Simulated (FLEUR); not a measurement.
# Magnetic state of Mn3IrN from several starts, part 2 of 3

Wanted: the moments of Mn3IrN and the energy of each order that was tried.

FLEUR MaX-R8.1; PBE; all-electron FLAPW, Dirac cores, scalar-relativistic bands.

So far. Step 2 (Start 1: ferro +++): After 29 cycles the largest moment stands at 2.85 μB. Step 3 (Start 2: ferri ++-): It lies 220 meV a seeded atom under the first start, and its largest moment is 2.83 μB against 2.85 μB.

## 4. Run 3 (no spin polarisation)

A spinless run gives the zero against which the gain from the moments is read.

File inp.xml:

```
<?xml version="1.0" encoding="UTF-8" standalone="no"?>
<fleurInput fleurInputVersion="0.39">
   <comment>
      Mn3IrN
   </comment>
   <calculationSetup>
      <cutoffs Kmax="4.4" Gmax="13.2" GmaxXC="13.2" numbands="0"/>
      <scfLoop itmax="90" minDistance="0.00002" maxIterBroyd="15" imix="Anderson" alpha="0.05" precondParam="0.0" spinf="2.0" sdNocoIR="T"/>
      <coreElectrons ctail="T" frcor="F" kcrel="0" coretail_lmax="0"/>
      <xcFunctional name="pbe" relativisticCorrections="F"/>
      <magnetism jspins="1"/>
      <soc l_soc="F" theta="0.0" phi="0.0" spav="F"/>
      <expertModes spex="0" secvar="F"/>
      <geometryOptimization l_f="F" forcealpha="1.0" forcemix="BFGS" epsdisp="0.00001" epsforce="0.00001"/>
      <ldaU l_linMix="F" mixParam="0.05" spinf="1.0"/>
   </calculationSetup>
   <cell>
      <bzIntegration valenceElectrons="65.0" mode="hist" fermiSmearingEnergy="0.00110248">
         <kPointListSelection listName="default-1"/>
         <xi:include xmlns:xi="http://www.w3.org/2001/XInclude" href="kpts.xml"> </xi:include>
      </bzIntegration>
      <xi:include xmlns:xi="http://www.w3.org/2001/XInclude" href="sym.xml"> </xi:include>
      <bulkLattice scale="1.0">
         <bravaisMatrix>
            <row-1>    7.3944983255597991     0.0000000000000000     0.0000000000000000</row-1>
            <row-2>    0.0000000000000000     7.3944983255597991     0.0000000000000000</row-2>
            <row-3>    0.0000000000000000     0.0000000000000000     7.3944983255597991</row-3>
         </bravaisMatrix>
      </bulkLattice>
   </cell>
   <atomSpecies>
      <species name="Manganese (Mn)" element="Mn" atomicNumber="25">
         <mtSphere radius="2.3" gridPoints="761" logIncrement="0.016"/>
         <atomicCutoffs lmax="8" lnonsphr="6"/>
         <electronConfig flipSpins="F">
            <coreConfig>(1s1/2) (2s1/2) (2p1/2) (2p3/2)</coreConfig>
            <valenceConfig>(3s1/2) (3p1/2) (3p3/2) (4s1/2) (3d3/2) (3d5/2)</valenceConfig>
            <stateOccupation state="(3d3/2)" spinUp="1.000000" spinDown="1.000000"/>
            <stateOccupation state="(3d5/2)" spinUp="1.500000" spinDown="1.500000"/>
         </electronConfig>
         <energyParameters s="4" p="4" d="3" f="4"/>
         <lo type="SCLO" l="0" n="3" eDeriv="0"/>
         <lo type="SCLO" l="1" n="3" eDeriv="0"/>
      </species>
      <species name="Iridium (Ir)" element="Ir" atomicNumber="77">
         <mtSphere radius="2.79" gridPoints="923" logIncrement="0.015"/>
         <atomicCutoffs lmax="10" lnonsphr="8"/>
         <electronConfig flipSpins="F">
            <coreConfig>(1s1/2) (2s1/2) (2p1/2) (2p3/2) (3s1/2) (3p1/2) (3p3/2) (4s1/2) (3d3/2) (3d5/2) (4p1/2) (4p3/2) (5s1/2) (4d3/2) (4d5/2) (4f5/2) (4f7/2)</coreConfig>
            <valenceConfig>(5p1/2) (5p3/2) (6s1/2) (5d3/2) (5d5/2)</valenceConfig>
            <stateOccupation state="(5d3/2)" spinUp="1.400000" spinDown="1.400000"/>
            <stateOccupation state="(5d5/2)" spinUp="2.100000" spinDown="2.100000"/>
         </electronConfig>
         <energyParameters s="6" p="6" d="5" f="5"/>
         <lo type="SCLO" l="1" n="5" eDeriv="0"/>
      </species>
      <species name="Nitrogen (N)" element="N" atomicNumber="7">
         <mtSphere radius="1.3" gridPoints="431" logIncrement="0.024"/>
         <atomicCutoffs lmax="6" lnonsphr="4"/>
         <electronConfig flipSpins="F">
            <coreConfig>(1s1/2)</coreConfig>
            <valenceConfig>(2s1/2) (2p1/2) (2p3/2)</valenceConfig>
            <stateOccupation state="(2p1/2)" spinUp="0.500000" spinDown="0.500000"/>
            <stateOccupation state="(2p3/2)" spinUp="1.000000" spinDown="1.000000"/>
         </electronConfig>
         <energyParameters s="2" p="2" d="3" f="4"/>
      </species>
   </atomSpecies>
   <atomGroups>
      <atomGroup species="Manganese (Mn)">
         <relPos label="                   1">.0000000000 1.000/2.000 1.000/2.000</relPos>
         <relPos label="                   2">1.000/2.000 .0000000000 1.000/2.000</relPos>
         <relPos label="                   3">1.000/2.000 1.000/2.000 .0000000000</relPos>
         <force calculate="T" relaxXYZ="TTT"/>
      </atomGroup>
      <atomGroup species="Iridium (Ir)">
         <relPos label="                   4">.0000000000 .0000000000 .0000000000</relPos>
         <force calculate="T" relaxXYZ="TTT"/>
      </atomGroup>
      <atomGroup species="Nitrogen (N)">
         <relPos label="                   5">1.000/2.000 1.000/2.000 1.000/2.000</relPos>
         <force calculate="T" relaxXYZ="TTT"/>
      </atomGroup>
   </atomGroups>
   <output dos="F" band="F" slice="F">
      <bandDOS minEnergy="-.5*Htr" maxEnergy="0.5*Htr" sigma="0.015" storeEVData="T"/>
      <plotting iplot="0" polar="F">
         <plot TwoD="T" vec1="  1.0  0.0  0.0" vec2="  0.0  1.0  0.0" vec3="  0.0  0.0  1.0" zero="  0.0  0.0  0.0" file="plot"/>
      </plotting>
      <moessbauerParams electricFieldGradient="F" isomerShift="F" coreHyperfine="F" valenceHyperfine="F"/>
   </output>
</fleurInput>
```

File crystal.txt:

```
Mn3IrN
&input film=F cartesian=F /
3.91300000000  0.00000000000  0.00000000000
0.00000000000  3.91300000000  0.00000000000
0.00000000000  0.00000000000  3.91300000000
1.8897261246
1.0 1.0 1.0

5
25 0.00000000000  0.50000000000  0.50000000000
25 0.50000000000  0.00000000000  0.50000000000
25 0.50000000000  0.50000000000  0.00000000000
77 0.00000000000  0.00000000000  0.00000000000
7 0.50000000000  0.50000000000  0.50000000000

&kpt div1=8 div2=8 div3=8 gamma=T /
```

Command:

```console
$ OMP_NUM_THREADS=1 inpgen -f crystal.txt > inpgen.log  # inp.xml is then edited as shown
$ OMP_NUM_THREADS=1 mpirun -n 4 fleur_MPI > fleur.log
```

The log of the run:

```text
[banner, memory and clock lines left out]
Welcome to FLEUR        (www.flapw.de)
      MaX-Release 8.1          (www.max-centre.eu)

 ========== k-point set info ==========
 Selected k-point list: default-1
 k-point list type: mesh
 0 x 0 x 0
 Number of k points: 36

 [... set-up left out ...]
 Iteration:     1   Distance:      23.38474185 me/bohr^3
 Iteration:     2   Distance:      18.54460592 me/bohr^3
 Iteration:     3   Distance:      14.20762079 me/bohr^3
 Iteration:     4   Distance:       7.75353425 me/bohr^3
 Iteration:     5   Distance:       6.54229910 me/bohr^3
[...]
<FermiEnergy value="0.5169094521" units="Htr"/>
         [... left out ...]
         <totalEnergy value="   -21388.8680189339" units="Htr">
            <sumOfEigenvalues value="   -12980.4105613302">
               <coreElectrons value="-12949.0383730435"/>
               <valenceElectrons value="-31.3721882867"/>
            </sumOfEigenvalues>
         [... left out ...]
            <freeEnergy value="-21388.8687739438"/>
            <extrapolationTo0K value="-21388.8683964388"/>
         </totalEnergy>
         <densityConvergence units="me/bohr^3">
            <chargeDensity spin="1" distance="0.0000182566"/>
         </densityConvergence>
      </iteration>
```

Elapsed: 24 s, on 4 MPI ranks of Intel Xeon 6975P-C (Granite Rapids), shared host; peak memory 0.25 GiB; 96 s of CPU time.

Numbers from this step:

```
free energy                                                       : -582020.7696 eV
program's band gap on this mesh (in a metal only a level spacing) : 2.34e-4 eV
final state                                                       : non-magnetic (no spin polarisation)
```

It lies 180 meV a seeded atom over the first start.

## 5. A faulty input

A slip in the input shows what the program catches and what it lets pass.

File inp.xml:

```
<?xml version="1.0" encoding="UTF-8" standalone="no"?>
<fleurInput fleurInputVersion="0.39">
   <comment>
      Mn3IrN
   </comment>
   <calculationSetup>
      <cutoffs Kmax="4.4" Gmax="13.2" GmaxXC="13.2" numbands="0"/>
      <scfLoop itmax="75" minDistance="0.00002" maxIterBroyd="15" imix="Anderson" alpha="0.05" precondParam="0.0" spinf="2.0" sdNocoIR="T"/>
      <coreElectrons ctail="T" frcor="F" kcrel="0" coretail_lmax="0"/>
      <xcFunctional name="pbe" relativisticCorrections="F"/>
      <magnetism jspins="2" fixed_moment="40.0"/>
      <soc l_soc="F" theta="0.0" phi="0.0" spav="F"/>
      <expertModes spex="0" secvar="F"/>
      <geometryOptimization l_f="F" forcealpha="1.0" forcemix="BFGS" epsdisp="0.00001" epsforce="0.00001"/>
      <ldaU l_linMix="F" mixParam="0.05" spinf="1.0"/>
   </calculationSetup>
   <cell>
      <bzIntegration valenceElectrons="65.0" mode="hist" fermiSmearingEnergy="0.00110248">
         <kPointListSelection listName="default-1"/>
         <xi:include xmlns:xi="http://www.w3.org/2001/XInclude" href="kpts.xml"> </xi:include>
      </bzIntegration>
      <xi:include xmlns:xi="http://www.w3.org/2001/XInclude" href="sym.xml"> </xi:include>
      <bulkLattice scale="1.0">
         <bravaisMatrix>
            <row-1>    7.3944983255597991     0.0000000000000000     0.0000000000000000</row-1>
            <row-2>    0.0000000000000000     7.3944983255597991     0.0000000000000000</row-2>
            <row-3>    0.0000000000000000     0.0000000000000000     7.3944983255597991</row-3>
         </bravaisMatrix>
      </bulkLattice>
   </cell>
   <atomSpecies>
      <species name="Manganese 3.501" element="Mn" atomicNumber="25">
         <mtSphere radius="2.3" gridPoints="761" logIncrement="0.016"/>
         <atomicCutoffs lmax="8" lnonsphr="6"/>
         <electronConfig flipSpins="F">
            <coreConfig>(1s1/2) (2s1/2) (2p1/2) (2p3/2)</coreConfig>
            <valenceConfig>(3s1/2) (3p1/2) (3p3/2) (4s1/2) (3d3/2) (3d5/2)</valenceConfig>
            <stateOccupation state="(3d3/2)" spinUp="1.2505" spinDown="0.7495"/>
            <stateOccupation state="(3d5/2)" spinUp="3.0" spinDown="0.0"/>
         </electronConfig>
         <energyParameters s="4" p="4" d="3" f="4"/>
         <lo type="SCLO" l="0" n="3" eDeriv="0"/>
         <lo type="SCLO" l="1" n="3" eDeriv="0"/>
      </species>
      <species name="Iridium (Ir)" element="Ir" atomicNumber="77">
         <mtSphere radius="2.79" gridPoints="923" logIncrement="0.015"/>
         <atomicCutoffs lmax="10" lnonsphr="8"/>
         <electronConfig flipSpins="F">
            <coreConfig>(1s1/2) (2s1/2) (2p1/2) (2p3/2) (3s1/2) (3p1/2) (3p3/2) (4s1/2) (3d3/2) (3d5/2) (4p1/2) (4p3/2) (5s1/2) (4d3/2) (4d5/2) (4f5/2) (4f7/2)</coreConfig>
            <valenceConfig>(5p1/2) (5p3/2) (6s1/2) (5d3/2) (5d5/2)</valenceConfig>
            <stateOccupation state="(5d3/2)" spinUp="1.400000" spinDown="1.400000"/>
            <stateOccupation state="(5d5/2)" spinUp="2.100000" spinDown="2.100000"/>
         </electronConfig>
         <energyParameters s="6" p="6" d="5" f="5"/>
         <lo type="SCLO" l="1" n="5" eDeriv="0"/>
      </species>
      <species name="Nitrogen (N)" element="N" atomicNumber="7">
         <mtSphere radius="1.3" gridPoints="431" logIncrement="0.024"/>
         <atomicCutoffs lmax="6" lnonsphr="4"/>
         <electronConfig flipSpins="F">
            <coreConfig>(1s1/2)</coreConfig>
            <valenceConfig>(2s1/2) (2p1/2) (2p3/2)</valenceConfig>
            <stateOccupation state="(2p1/2)" spinUp="0.500000" spinDown="0.500000"/>
            <stateOccupation state="(2p3/2)" spinUp="1.000000" spinDown="1.000000"/>
         </electronConfig>
         <energyParameters s="2" p="2" d="3" f="4"/>
      </species>
   </atomSpecies>
   <atomGroups>
      <atomGroup species="Manganese 3.501">
         <relPos label="                   1">.0000000000 1.000/2.000 1.000/2.000</relPos>
         <relPos label="                   2">1.000/2.000 .0000000000 1.000/2.000</relPos>
         <relPos label="                   3">1.000/2.000 1.000/2.000 .0000000000</relPos>
         <force calculate="T" relaxXYZ="TTT"/>
      </atomGroup>
      <atomGroup species="Iridium (Ir)">
         <relPos label="                   4">.0000000000 .0000000000 .0000000000</relPos>
         <force calculate="T" relaxXYZ="TTT"/>
      </atomGroup>
      <atomGroup species="Nitrogen (N)">
         <relPos label="                   5">1.000/2.000 1.000/2.000 1.000/2.000</relPos>
         <force calculate="T" relaxXYZ="TTT"/>
      </atomGroup>
   </atomGroups>
   <output dos="F" band="F" slice="F">
      <bandDOS minEnergy="-.5*Htr" maxEnergy="0.5*Htr" sigma="0.015" storeEVData="T"/>
      <plotting iplot="0" polar="F">
         <plot TwoD="T" vec1="  1.0  0.0  0.0" vec2="  0.0  1.0  0.0" vec3="  0.0  0.0  1.0" zero="  0.0  0.0  0.0" file="plot"/>
      </plotting>
      <moessbauerParams electricFieldGradient="F" isomerShift="F" coreHyperfine="F" valenceHyperfine="F"/>
   </output>
</fleurInput>
```

File crystal.txt:

```
Mn3IrN
&input film=F cartesian=F /
3.91300000000  0.00000000000  0.00000000000
0.00000000000  3.91300000000  0.00000000000
0.00000000000  0.00000000000  3.91300000000
1.8897261246
1.0 1.0 1.0

5
25 0.00000000000  0.50000000000  0.50000000000 : 3.501
25 0.50000000000  0.00000000000  0.50000000000 : 3.501
25 0.50000000000  0.50000000000  0.00000000000 : 3.501
77 0.00000000000  0.00000000000  0.00000000000
7 0.50000000000  0.50000000000  0.50000000000

&kpt div1=8 div2=8 div3=8 gamma=T /
```

The log of the run:

```text
[banner, memory and clock lines left out]
Welcome to FLEUR        (www.flapw.de)
      MaX-Release 8.1          (www.max-centre.eu)

 ========== k-point set info ==========
 Selected k-point list: default-1
 k-point list type: mesh
 0 x 0 x 0
 Number of k points: 36

 ------------Calculation Setup---------------------------
 Number of PE/node        :            4
 Number of OMP-threads    :            1
 k-points in parallel     :            4
 pe's per k-point         :            1
 No of k-point loops      :            9
 Eigenvalue solver        :       lapack
 Number of basis functions:          654
 Approximate size of matrices (H+S) per k-point:         0.006 GB
**************FLEUR-Error*****************
Error message: Not enough wavefunctions
Error occurred in subroutine: fermie
Error from PE:0/4
*****************************************

Memory (rank 0): 0.063 GB (peak 0.077 GB)
```

The job ended after 5.1 s (4 MPI ranks; peak memory 0.3 GiB).

The input passed the program's checks, and the first cycle failed.

The program's message: “Not enough wavefunctions”

The fault in the input: a fixed moment that the cell can't hold.

The target is far beyond the moments that this cell's electrons form.

## 6. Energies of the orders

Free energies are divided by the number of seeded atoms.

Orders:

```csv
start,final state,typed order kept,energy over the lowest (meV a seeded atom),largest sphere moment (μB),net moment (μB a primitive cell),mesh matched,CPU time (s)
ferro +++,"ferromagnetic, with opposed induced moments",yes,220.2,2.854,8.794,yes,227.5
ferri ++-,ferrimagnetic,yes,0,2.83,2.898,yes,553.7
no spin polarisation,non-magnetic,-,400.1,0,0,yes,96.3
```

(Continued in part 3 of 3.)

[Logs and program files are shortened in this print: banners, set-up blocks, solver, clock and traceback lines can be left out without a mark of their own.]

[Logs are printed without paths, hosts, clocks, repeated set-up lines and the standing remarks that a program may print on its own settings, such as how far it seeks lower states.]

[Hosts, paths, dates, database ids (printed as entryN), source tags and the programs' standing remarks are cut or masked in the printed files.]

[Where a cell is said to come from a database of computed structures, the database is the Materials Project.]
